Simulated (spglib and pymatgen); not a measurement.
Space group P-3m1 (No. 164); a = b = 3.3178 Å, c = 24.0685 Å, α = β = 90.00°, γ = 120.00°

| atom | site | symmetry | x | y | z |
|---|---|---|---|---|---|
| W | 2d | 3m. | 0.6667 | 0.3333 | 0.1415 |
| Se | 2d | 3m. | 0.3333 | 0.6667 | 0.2106 |
| Se | 2d | 3m. | 0.3333 | 0.6667 | 0.0724 |

In the conventional cell, repeated periodically, the W atom at (0.6667, 0.3333, 0.1415) of the first cell is removed; no atom relaxes.

**Question.** What space group results, and how do the sites split?

**Answer.** Trigonal, point group 3m (order 6, from 12), Pearson symbol hP5. Sites in one of the equivalent settings:

Space group P3m1 (No. 156); a = b = 3.318 Å, c = 24.069 Å, α = β = 90.00°, γ = 120.00°

```csv
atom,site,symmetry,x,y,z
W,1b,3m.,0.3333,0.6667,0.8585
Se,1b,3m.,0.3333,0.6667,0.2106
Se,1c,3m.,0.6667,0.3333,0.7894
Se,1c,3m.,0.6667,0.3333,0.9276
Se,1b,3m.,0.3333,0.6667,0.0724
```

Structure: Materials Project mp-1023933, relaxed with DFT. By spglib and pymatgen, symprec 0.01 Å.
